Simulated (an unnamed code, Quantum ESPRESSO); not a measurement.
# Tuning the work function of Cu(111), part 3 of 8

Which overlayers raise and which lower the work function of Cu(111), and does electronegativity predict it?

Quantum ESPRESSO 7.5; plane-wave DFT, PBE, GBRV ultrasoft pseudopotentials; geometry by the unnamed code with PAW datasets.

So far. Step 3 (Ground state, clean face): The run needed 20 iterations to bring the estimated error under 1e-07 Ry; the largest force on any atom, held or free, is 0.02 eV/Å. Step 3 (Ground state, clean face): Inside the slab this potential holds the local part of the pseudopotentials, which can be repulsive at the nuclei; only its value in the vacuum has a meaning of its own.

### Step 4. Projections on atomic orbitals, clean face

Projections on atomic orbitals tell which layers and orbitals hold the states near the zero of energy.

Contents of clean.pdos.in:

```
&projwfc
  prefix = 'clean.esm'
  outdir = './out'
  filpdos = 'clean.pdos'
  Emin = -12.776
  Emax = -0.776
  DeltaE = 0.1
  ngauss = 0
  degauss = 0.01
/
```

The run is started by

```sh
> OMP_NUM_THREADS=1 mpirun -n 4 projwfc.x -in clean.pdos.in > clean.pdos.out
```

Numbers of over 12 decimals in the logs are rounded to 6 here.

Output:

```text
[banner, memory and clock lines left out]
Program PROJWFC v.7.5 starts

          URL

     ./out/clean.esm.save/

     IMPORTANT: XC functional enforced from input :
     Exchange-correlation= PBE
                           (   1   4   3   4   0   0   0)
     Any further DFT definition will be discarded
     Please, verify this is what you really want

     negative rho (up, down):  8.156E-05 0.000E+00

     Gaussian broadening (read from input): ngauss,degauss=   0    0.010000

     Calling projwave ....
     one sub-group per band group will be used

     linear algebra parallelized on   4 procs

  Problem Sizes
  natomwfc =           65
  nx       =           33
  nbnd     =           58
  nkstot   =           19
  npwx     =         1048
  nkb      =           90

     Atomic states used for projection
     (read from pseudopotential files):

     state #   1: atom   1 (Cu ), wfc  1 (l=0 m= 1)
     state #   2: atom   1 (Cu ), wfc  2 (l=1 m= 1)
     state #   3: atom   1 (Cu ), wfc  2 (l=1 m= 2)
     state #   4: atom   1 (Cu ), wfc  2 (l=1 m= 3)
     state #   5: atom   1 (Cu ), wfc  3 (l=2 m= 1)
     state #   6: atom   1 (Cu ), wfc  3 (l=2 m= 2)
     state #   7: atom   1 (Cu ), wfc  3 (l=2 m= 3)
     state #   8: atom   1 (Cu ), wfc  3 (l=2 m= 4)
     state #   9: atom   1 (Cu ), wfc  3 (l=2 m= 5)
     state #  10: atom   1 (Cu ), wfc  4 (l=0 m= 1)
     state #  11: atom   1 (Cu ), wfc  5 (l=1 m= 1)
     state #  12: atom   1 (Cu ), wfc  5 (l=1 m= 2)
     state #  13: atom   1 (Cu ), wfc  5 (l=1 m= 3)
     state #  14: atom   2 (Cu ), wfc  1 (l=0 m= 1)
     state #  15: atom   2 (Cu ), wfc  2 (l=1 m= 1)
     state #  16: atom   2 (Cu ), wfc  2 (l=1 m= 2)
     state #  17: atom   2 (Cu ), wfc  2 (l=1 m= 3)
     state #  18: atom   2 (Cu ), wfc  3 (l=2 m= 1)
     state #  19: atom   2 (Cu ), wfc  3 (l=2 m= 2)
     state #  20: atom   2 (Cu ), wfc  3 (l=2 m= 3)
     state #  21: atom   2 (Cu ), wfc  3 (l=2 m= 4)
     state #  22: atom   2 (Cu ), wfc  3 (l=2 m= 5)
     state #  23: atom   2 (Cu ), wfc  4 (l=0 m= 1)
     state #  24: atom   2 (Cu ), wfc  5 (l=1 m= 1)
     state #  25: atom   2 (Cu ), wfc  5 (l=1 m= 2)
     state #  26: atom   2 (Cu ), wfc  5 (l=1 m= 3)
     state #  27: atom   3 (Cu ), wfc  1 (l=0 m= 1)
     state #  28: atom   3 (Cu ), wfc  2 (l=1 m= 1)
     state #  29: atom   3 (Cu ), wfc  2 (l=1 m= 2)
     state #  30: atom   3 (Cu ), wfc  2 (l=1 m= 3)
     state #  31: atom   3 (Cu ), wfc  3 (l=2 m= 1)
     state #  32: atom   3 (Cu ), wfc  3 (l=2 m= 2)
     state #  33: atom   3 (Cu ), wfc  3 (l=2 m= 3)
     state #  34: atom   3 (Cu ), wfc  3 (l=2 m= 4)
     state #  35: atom   3 (Cu ), wfc  3 (l=2 m= 5)
     state #  36: atom   3 (Cu ), wfc  4 (l=0 m= 1)
     state #  37: atom   3 (Cu ), wfc  5 (l=1 m= 1)
     state #  38: atom   3 (Cu ), wfc  5 (l=1 m= 2)
     state #  39: atom   3 (Cu ), wfc  5 (l=1 m= 3)
     state #  40: atom   4 (Cu ), wfc  1 (l=0 m= 1)
     state #  41: atom   4 (Cu ), wfc  2 (l=1 m= 1)
     state #  42: atom   4 (Cu ), wfc  2 (l=1 m= 2)
     state #  43: atom   4 (Cu ), wfc  2 (l=1 m= 3)
     state #  44: atom   4 (Cu ), wfc  3 (l=2 m= 1)
     state #  45: atom   4 (Cu ), wfc  3 (l=2 m= 2)
     state #  46: atom   4 (Cu ), wfc  3 (l=2 m= 3)
     state #  47: atom   4 (Cu ), wfc  3 (l=2 m= 4)
     state #  48: atom   4 (Cu ), wfc  3 (l=2 m= 5)
     state #  49: atom   4 (Cu ), wfc  4 (l=0 m= 1)
     state #  50: atom   4 (Cu ), wfc  5 (l=1 m= 1)
     state #  51: atom   4 (Cu ), wfc  5 (l=1 m= 2)
     state #  52: atom   4 (Cu ), wfc  5 (l=1 m= 3)
     state #  53: atom   5 (Cu ), wfc  1 (l=0 m= 1)
     state #  54: atom   5 (Cu ), wfc  2 (l=1 m= 1)
     state #  55: atom   5 (Cu ), wfc  2 (l=1 m= 2)
     state #  56: atom   5 (Cu ), wfc  2 (l=1 m= 3)
     state #  57: atom   5 (Cu ), wfc  3 (l=2 m= 1)
     state #  58: atom   5 (Cu ), wfc  3 (l=2 m= 2)
     state #  59: atom   5 (Cu ), wfc  3 (l=2 m= 3)
     state #  60: atom   5 (Cu ), wfc  3 (l=2 m= 4)
     state #  61: atom   5 (Cu ), wfc  3 (l=2 m= 5)
     state #  62: atom   5 (Cu ), wfc  4 (l=0 m= 1)
     state #  63: atom   5 (Cu ), wfc  5 (l=1 m= 1)
     state #  64: atom   5 (Cu ), wfc  5 (l=1 m= 2)
     state #  65: atom   5 (Cu ), wfc  5 (l=1 m= 3)

[... projections of each state ...]
Lowdin Charges:

     Atom #   1: total charge =  18.8876, s =  2.5253,
     Atom #   1: total charge =  18.8876, p =  6.9553, pz=  2.2386, px=  2.3583, py=  2.3583,
     Atom #   1: total charge =  18.8876, d =  9.4071, dz2=  1.8903, dxz=  1.8970, dyz=  1.8970, dx2-y2=  1.8614, dxy=  1.8614,
     Atom #   2: total charge =  18.9345, s =  2.4541,
     Atom #   2: total charge =  18.9345, p =  7.1067, pz=  2.3746, px=  2.3661, py=  2.3661,
     Atom #   2: total charge =  18.9345, d =  9.3737, dz2=  1.8491, dxz=  1.8927, dyz=  1.8927, dx2-y2=  1.8695, dxy=  1.8695,
     Atom #   3: total charge =  18.9276, s =  2.4545,
     Atom #   3: total charge =  18.9276, p =  7.1102, pz=  2.3579, px=  2.3762, py=  2.3762,
     Atom #   3: total charge =  18.9276, d =  9.3629, dz2=  1.8534, dxz=  1.8795, dyz=  1.8795, dx2-y2=  1.8752, dxy=  1.8752,
     Atom #   4: total charge =  18.9345, s =  2.4541,
     Atom #   4: total charge =  18.9345, p =  7.1067, pz=  2.3746, px=  2.3661, py=  2.3661,
     Atom #   4: total charge =  18.9345, d =  9.3737, dz2=  1.8491, dxz=  1.8927, dyz=  1.8927, dx2-y2=  1.8695, dxy=  1.8695,
     Atom #   5: total charge =  18.8876, s =  2.5253,
     Atom #   5: total charge =  18.8876, p =  6.9553, pz=  2.2386, px=  2.3583, py=  2.3583,
     Atom #   5: total charge =  18.8876, d =  9.4071, dz2=  1.8903, dxz=  1.8970, dyz=  1.8970, dx2-y2=  1.8614, dxy=  1.8614,
     Spilling Parameter:   0.0045

Note: The following floating-point exceptions are signalling: IEEE_DIVIDE_BY_ZERO IEEE_UNDERFLOW_FLAG
Note: The following floating-point exceptions are signalling: IEEE_DIVIDE_BY_ZERO IEEE_UNDERFLOW_FLAG
Note: The following floating-point exceptions are signalling: IEEE_DIVIDE_BY_ZERO IEEE_UNDERFLOW_FLAG
Note: The following floating-point exceptions are signalling: IEEE_DIVIDE_BY_ZERO IEEE_UNDERFLOW_FLAG
```

This step gave:

```
spilling of the projection : 0.0045
```

Projected DOS an atom over height of the atomic layer and energy from the Fermi level. Columns are the atomic layers from the bottom up.

Ten even steps from '_' (0.06 states/eV) to '@' (4.94 states/eV), each cell a mean:
```
__________
__________
__________
__________
__________
__________
--::::::--
@@%%##%%@@
%%++##++%%
@@**++**@@
++######++
--======--
::==--==::
..------..
__::::::__
__________
__________
__________
__________
__________
__________
__________
```
Columns: height of the atomic layer (Å) from -4.17 to 4.17; rows upwards: energy from the Fermi level (eV) from -8.00 to 1.50.

The atomic orbitals miss 0.4 % of the occupied states; for empty states the projections can miss much more.

### Step 5. Geometry from the unnamed code, Li overlayer

Level of this step: plane-wave DFT, PBE, unnamed-code PAW (unnamed code).

System of this step: Cu(111), 5 layers, one monolayer of Li on fcc sites. The cell holds 6 atoms: 5 Cu and 1 Li. Cell: a = 2.553 Å, b = 2.553 Å, c = 27.337 Å, α = 90.0°, β = 90.0°, γ = 60.0°. It derives from Cu. Vacuum lies along c.

Contents of input.yaml:

```yaml
crystal:
  lattice:
    - [2.5526554801, 0.0, 0.0]
    - [1.27632774, 2.2106644929, 0.0]
    - [0.0, 0.0, 27.3369378871]
  atoms:
    - { symbol: Cu, position: [0.6666666667, 0.6666666667, 0.3036184972] }
    - { symbol: Cu, position: [0.0, 0.0, 0.3798609235] }
    - { symbol: Cu, position: [0.3333333333, 0.3333333333, 0.4561033498] }
    - { symbol: Cu, position: [0.6666666667, 0.6666666667, 0.5323457761] }
    - { symbol: Cu, position: [0.0, 0.0, 0.6085882024] }
    - { symbol: Li, position: [0.3333333333, 0.3333333333, 0.6869421803] }
kpoints:
  mp_grid: { grid: [12, 12, 1] }
hamiltonian:
  xc: pbe
scf:
  occupations: { method: fermi_dirac, width: 0.1 }
  convergence: { dr2_threshold: 1.0e-08 }
efield:
  axis: 3
  dipole_correction: true
  ramp_position: 0.97
  ramp_width: 0.04
relax:
  f_tol: 0.01
  constraints: [{ sites: [0, 1, 2] }]
output:
  write_potential: true
  write_density: true
  volumetric_format: npy
```

The run is started by

```sh
> dft run input.yaml --threads 4 --pin off --max-ram 8192MiB --backend cpu --events-out ev --progress --plain --runs-dir out
```

Output:

```text
[...]
Crystal: 6 atoms, lattice volume = 154.264 Å³
Basis set: ecut = 420 eV, 3049 PW (Γ), exchange–correlation on 36×36×384 points (8 copies of the dense FFT grid, shifted against one another)
Bands: 59, of which v1, the nominal top of the filled ones, is band 49 counted from 1 (48 counted from 0)
Symmetry: 6 space group operations
[...]
atoms:
    - { symbol: Cu, position: [0.666667, 0.666667, 0.303618] }
    - { symbol: Cu, position: [0.0, 0.0, 0.379861] }
    - { symbol: Cu, position: [0.333333, 0.333333, 0.456103] }
    - { symbol: Cu, position: [0.666667, 0.666667, 0.532603] }
    - { symbol: Cu, position: [-9.998927707507433e-19, 4.999463853851664e-19, 0.609850] }
    - { symbol: Li, position: [0.333333, 0.333333, 0.686274] }
[key lines of the parts left out:]
SCF converged after 9 iterations
Free energy (F): -33329.732484 eV
Fermi energy:    4.362406 eV
Dipole field:    D = 0.023927 V/Å  (p = 0.020398 e·Å, saw-weighted, corrected)
Work function:   Φ+ = 4.1398 eV   Φ− = 4.7939 eV
```

Elapsed: 18 s, on 4 threads; peak memory 0.57 GiB.

The steps of the relaxation:

| step | energy less that of the first step (eV) | largest force component (eV/Å) |
| --- | --- | --- |
| 1 | 0.0000 | 0.2036 |
| 2 | -0.0034 | 0.0976 |
| 3 | -0.0043 | 0.0056 |

The atoms that moved most (Å):

| atom | dx | dy | dz | length |
| --- | --- | --- | --- | --- |
| Cu5 | 0.000 | 0.000 | 0.034 | 0.034 |
| Li6 | 0.000 | 0.000 | -0.018 | 0.018 |
| Cu4 | 0.000 | 0.000 | 0.007 | 0.007 |

The relaxed structure:

```cif
data_structure
_symmetry_space_group_name_H-M 'P 1'
_symmetry_Int_Tables_number 1
_cell_length_a 2.5527
_cell_length_b 2.5527
_cell_length_c 27.3369
_cell_angle_alpha 90.000
_cell_angle_beta 90.000
_cell_angle_gamma 60.000
_cell_volume 154.26
loop_
_atom_site_label
_atom_site_type_symbol
_atom_site_fract_x
_atom_site_fract_y
_atom_site_fract_z
_atom_site_occupancy
Cu1 Cu 0.66667 0.66667 0.30362 1
Cu2 Cu 0.00000 0.00000 0.37986 1
Cu3 Cu 0.33333 0.33333 0.45610 1
Cu4 Cu 0.66667 0.66667 0.53260 1
Cu5 Cu 0.00000 0.00000 0.60985 1
Li6 Li 0.33333 0.33333 0.68627 1
```

 Held were the atoms numbered 1, 2 and 3; the forces quoted are those on the free ones.

This step gave:

* free energy: -33329.7325 eV
* energy at zero smearing: -33329.6967 eV
* smearing term TS: 0.07162 eV
* Fermi energy: 4.362 eV
* work function of the upper face: 4.140 eV
* work function of the lower face: 4.794 eV
* dipole along the normal: 0.02040 e·Å

### Step 6. Ground state, Li overlayer

Level of this step: plane-wave DFT, PBE, GBRV ultrasoft pseudopotentials (Quantum ESPRESSO 7.5).

Contents of Li.esm.in:

```
&control
  prefix = 'Li.esm'
  outdir = './out'
  pseudo_dir = './pseudo'
  calculation = 'scf'
  tprnfor = .true.
/
&system
  ibrav = 0
  nat = 6
  ntyp = 2
  ecutwfc = 40
  ecutrho = 200
  occupations = 'smearing'
  smearing = 'mv'
  degauss = 0.02
  assume_isolated = 'esm'
  esm_bc = 'bc1'
/
&electrons
  conv_thr = 1e-07
  mixing_beta = 0.4
  electron_maxstep = 120
  mixing_mode = 'local-TF'
/
ATOMIC_SPECIES
  Cu  63.5460  cu_pbe_v1.2.uspp.F.UPF
  Li  6.9400  li_pbe_v1.4.uspp.F.UPF
CELL_PARAMETERS angstrom
  2.55265548011376 0.00000000002887 0.00000000000000
  1.27632774003188 2.21066449290251 0.00000000000000
  0.00000000000000 0.00000000000000 27.33693788710000
ATOMIC_POSITIONS crystal
  Cu  0.666666666667 0.666666666667 -0.191327722644
  Cu  0.000000000000 0.000000000000 -0.115085296344
  Cu  0.333333333333 0.333333333333 -0.038842870044
  Cu  0.666666666667 0.666666666667 0.037656776949
  Cu  -0.000000000000 0.000000000000 0.114903452176
  Li  0.333333333333 0.333333333333 0.191327722644
K_POINTS automatic
  12 12 1 0 0 0
```

The run is started by

```sh
> OMP_NUM_THREADS=1 mpirun -n 4 pw.x -nk 4 -in Li.esm.in > Li.esm.out
```

Output:

```text
[banner, memory and clock lines left out]
Program PWSCF v.7.5 starts

          URL

     Message from routine setup:
     using ibrav=0 with symmetry is DISCOURAGED, use correct ibrav instead

     G-vector sticks info

     bravais-lattice index     =            0
     lattice parameter (alat)  =       4.8238  a.u.
     unit-cell volume          =    1041.0258 (a.u.)^3
     number of atoms/cell      =            6
     number of atomic types    =            2
     number of electrons       =        98.00
     number of Kohn-Sham states=           59
     kinetic-energy cutoff     =      40.0000  Ry
     charge density cutoff     =     200.0000  Ry
     scf convergence threshold =      1.0E-07
     mixing beta               =       0.4000
     number of iterations used =            8  local-TF  mixing
     Exchange-correlation=  SLA  PW   PBX  PBC
                           (   1   4   3   4   0   0   0)

     Effective Screening Medium Method
     Boundary Conditions: Vacuum-Slab-Vacuum
     total charge in unit cell        =   0.0000
     grid points for fit at edges     =        4

     celldm(1)=   4.823820  celldm(2)=   0.000000  celldm(3)=   0.000000
     celldm(4)=   0.000000  celldm(5)=   0.000000  celldm(6)=   0.000000

     crystal axes: (cart. coord. in units of alat)
               a(1) = (   1.000000   0.000000   0.000000 )
               a(2) = (   0.500000   0.866025   0.000000 )
               a(3) = (   0.000000   0.000000  10.709216 )

     reciprocal axes: (cart. coord. in units 2 pi/alat)
               b(1) = (  1.000000 -0.577350  0.000000 )
               b(2) = ( -0.000000  1.154701  0.000000 )
               b(3) = (  0.000000  0.000000  0.093378 )

     PseudoPot. # 1 for Cu read from file:
     ./pseudo/cu_pbe_v1.2.uspp.F.UPF
     Pseudo is Ultrasoft + core correction, Zval = 19.0
     Generated by new atomic code, or converted to UPF format
     Using radial grid of  867 points,  6 beta functions with:
                l(1) =   0
                l(2) =   0
                l(3) =   1
                l(4) =   1
                l(5) =   2
                l(6) =   2
     Q(r) pseudized with  8 coefficients,  rinner =    1.150   1.150   1.150
                                                       1.150   1.150

     PseudoPot. # 2 for Li read from file:
     ./pseudo/li_pbe_v1.4.uspp.F.UPF
     Pseudo is Ultrasoft, Zval =  3.0
     Generated by new atomic code, or converted to UPF format
     Using radial grid of  751 points,  5 beta functions with:
                l(1) =   0
                l(2) =   0
                l(3) =   0
                l(4) =   1
                l(5) =   1
     Q(r) pseudized with 10 coefficients,  rinner =    1.150   1.150   1.150

     atomic species   valence    mass     pseudopotential
     Cu               19.00    63.54600     Cu( 1.00)
[...]
negative rho (up, down):  7.782E+00 0.000E+00

     total energy              =     718.99783101 Ry
     estimated scf accuracy    <   36074.53025092 Ry

     iteration #  4     ecut=    40.00 Ry     beta= 0.40
     Davidson diagonalization with overlap
     c_bands:  2 eigenvalues not converged
     c_bands:  3 eigenvalues not converged
     ethr =  1.00E-02,  avg # of iterations = 62.2

     negative rho (up, down):  4.814E+00 0.000E+00

     total energy              =   -6579.17552024 Ry
     estimated scf accuracy    <   53795.73659156 Ry

     iteration #  5     ecut=    40.00 Ry     beta= 0.40
     Davidson diagonalization with overlap
     c_bands:  2 eigenvalues not converged
     c_bands:  1 eigenvalues not converged
     c_bands:  1 eigenvalues not converged
     ethr =  1.00E-02,  avg # of iterations = 11.8

     negative rho (up, down):  4.672E+00 0.000E+00

     total energy              =   -5951.92756697 Ry
     estimated scf accuracy    <   53653.46165228 Ry

     iteration #  6     ecut=    40.00 Ry     beta= 0.40
     Davidson diagonalization with overlap
     ethr =  1.00E-02,  avg # of iterations =  2.4

     negative rho (up, down):  6.148E+01 0.000E+00

     total energy              =  -23246.55027341 Ry
     estimated scf accuracy    <   53214.52189858 Ry

     iteration #  7     ecut=    40.00 Ry     beta= 0.40
     Davidson diagonalization with overlap
     c_bands:  1 eigenvalues not converged
     c_bands:  1 eigenvalues not converged
     c_bands:  2 eigenvalues not converged
     c_bands:  3 eigenvalues not converged
     ethr =  1.00E-02,  avg # of iterations = 21.9

     negative rho (up, down):  6.397E+01 0.000E+00

     total energy              =  -22329.24163003 Ry
     estimated scf accuracy    <   64861.99793149 Ry

     iteration #  8     ecut=    40.00 Ry     beta= 0.40
     Davidson diagonalization with overlap
     c_bands:  2 eigenvalues not converged
     ethr =  1.00E-02,  avg # of iterations =  5.1

     negative rho (up, down):  5.478E+01 0.000E+00

     total energy              =  -28434.41521368 Ry
     estimated scf accuracy    <   64534.92895321 Ry

     iteration #  9     ecut=    40.00 Ry     beta= 0.40
     Davidson diagonalization with overlap
     c_bands:  3 eigenvalues not converged
     c_bands:  1 eigenvalues not converged
     ethr =  1.00E-02,  avg # of iterations = 18.9

     negative rho (up, down):  6.515E+01 0.000E+00

     total energy              =  -42170.48475913 Ry
     estimated scf accuracy    <   66971.74419936 Ry

     iteration # 10     ecut=    40.00 Ry     beta= 0.40
     Davidson diagonalization with overlap
     c_bands:  1 eigenvalues not converged
     c_bands:  2 eigenvalues not converged
     c_bands:  2 eigenvalues not converged
     ethr =  1.00E-02,  avg # of iterations = 20.1
     Minimization algorithm failed to find Fermi energy: reverting to bisection
     Possible cause: smearing is larger than the electronic band-gap.

     negative rho (up, down):  1.888E+02 0.000E+00

     total energy              =   59284.97491914 Ry
     estimated scf accuracy    <   72128.10404449 Ry

     iteration # 11     ecut=    40.00 Ry     beta= 0.40
     Davidson diagonalization with overlap

 %%%%%%%%%%%%%%%%%%%%%%%%%%%%%%%%%%%%%%%%%%%%%%%%%%%%%%%%%%%%%%%%%%%%%%%%%%%%%%
     Error in routine c_bands (1):
     too many bands are not converged
 %%%%%%%%%%%%%%%%%%%%%%%%%%%%%%%%%%%%%%%%%%%%%%%%%%%%%%%%%%%%%%%%%%%%%%%%%%%%%%

     stopping ...
[the rest left out]
```

Residual by cycle:

cycle, log10 residual and a bar from the least value:
```
        1        3.9 
        2        4.6 ######################
        3        4.6 #####################
        4        4.7 ##########################
        5        4.7 ##########################
        6        4.7 ##########################
        7        4.8 #############################
        8        4.8 #############################
        9        4.8 #############################
       10        4.9 ##############################
```

The program stopped the run after its cycles had begun.

After 10 cycles the residual stands at 72128.

The message: “c_bands (1): too many bands are not converged”. The message is a late symptom: the SCF loop had diverged, with an estimated accuracy of 7.21e+04 Ry in its last cycle.

[end of part 3 of 8]

[Logs are printed without paths, hosts, clocks, repeated set-up lines and the standing remarks that a program may print on its own settings, such as how far it seeks lower states.]

[Hosts, paths, dates, database ids (printed as entryN), source tags and the programs' standing remarks are cut or masked in the printed files.]

[Maps of the electrostatic potential energy from the unnamed code leave out the sawtooth potential of an applied field or a dipole correction, so their vacuum need not be flat; planar profiles and work functions include it.]
